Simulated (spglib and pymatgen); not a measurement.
Film: K2RbMn2F7, I4/mmm (No. 139), a = b = 4.2835 Å, c = 21.9953 Å, α = β = γ = 90.00°.

Substrate: Pt, Fm-3m (No. 225), a = b = c = 3.9432 Å, α = β = γ = 90.00°; face (110).

Q: Find a small coincidence cell for low-index faces of K2RbMn2F7 on Pt (110), and its misfit.

A: One answer among several that fit: lattice matching after Zur and McGill, cells up to 250 Å², about 3 % in length and 1 % in angle, strain as put on the film; geometry alone, chemistry at the interface ignored.

```json
[
 {"film face": "(001)", "film meshes": "12", "substrate meshes": "20", "area (Å²)": "219.9", "side 1 (Å)": "9.66", "side 2 (Å)": "22.82", "angle (°)": "86.0", "strain 1 (%)": "+0.8", "strain 2 (%)": "-1.1"},
 {"film face": "(100)", "film meshes": "none", "substrate meshes": "–", "area (Å²)": "–", "side 1 (Å)": "–", "side 2 (Å)": "–", "angle (°)": "–", "strain 1 (%)": "–", "strain 2 (%)": "–"},
 {"film face": "(110)", "film meshes": "3", "substrate meshes": "18", "area (Å²)": "197.9", "side 1 (Å)": "11.50", "side 2 (Å)": "17.85", "angle (°)": "74.6", "strain 1 (%)": "+0.8", "strain 2 (%)": "-1.8"},
 {"film face": "(101)", "film meshes": "none", "substrate meshes": "–", "area (Å²)": "–", "side 1 (Å)": "–", "side 2 (Å)": "–", "angle (°)": "–", "strain 1 (%)": "–", "strain 2 (%)": "–"}
]
```

Pt: Coordinates from mp-126 of the Materials Project (computed, not measured).

Structure: Materials Project mp-558227, relaxed with DFT. (spglib and pymatgen; tolerance 0.01 Å.)
